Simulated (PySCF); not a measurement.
Gas-phase reaction: InF + 2 H2 → InH3 + HF

Energies from PySCF (xtb for GFN2), thermal terms from the rigid-rotor harmonic-oscillator model, ideal gas at 1 bar. † marks an energy on the PBE0/def2-TZVP geometry and frequencies; other levels use their own. MP2 and CCSD(T) freeze the core. All species are closed-shell singlets. In: scalar-relativistic def2 core potential, no spin-orbit coupling. InH3: computed as isolated molecules; such fragments, hydroxides, amides, oligomers or adducts are transient or little studied in the gas. MP2 isn't extrapolated to the basis-set limit; its ΔH°(298 K) is 128.0 kJ in def2-SVP and 147.5 kJ in def2-TZVPP. CCSD(T) isn't extrapolated to the basis-set limit; its ΔH°(298 K) is 128.4 kJ in def2-SVP and 130.1 kJ in def2-TZVPP. The harmonic model lacks anharmonicity and excited electronic states, which grow with temperature; levels with a mode under 35 cm⁻¹ are left out.

ΔH° and ΔS° at 298 K: CCSD(T)/def2-SVP† 128 kJ, -94 J/K; GFN2-xTB 297 kJ, -98 J/K; M06-2X/def2-TZVP† 162 kJ, -94 J/K; MP2/def2-SVP† 128 kJ, -94 J/K; PBE0/def2-SVP† 126 kJ, -94 J/K.

Question: With the heat capacities included, give log10 K (1 bar) at 600, 800, 1600, 1800, 2500 K from CCSD(T)/def2-SVP†, GFN2-xTB, M06-2X/def2-TZVP†, MP2/def2-SVP†, PBE0/def2-SVP†.

Answer: 
```tsv
T (K)	CCSD(T)/def2-SVP†	GFN2-xTB	M06-2X/def2-TZVP†	MP2/def2-SVP†	PBE0/def2-SVP†
600	-16.2	-31.0	-19.2	-16.2	-16.0
800	-13.5	-24.7	-15.7	-13.5	-13.4
1600	-9.4	-15.0	-10.5	-9.4	-9.3
1800	-8.9	-13.9	-9.9	-8.9	-8.9
2500	-7.8	-11.4	-8.5	-7.8	-7.8
```
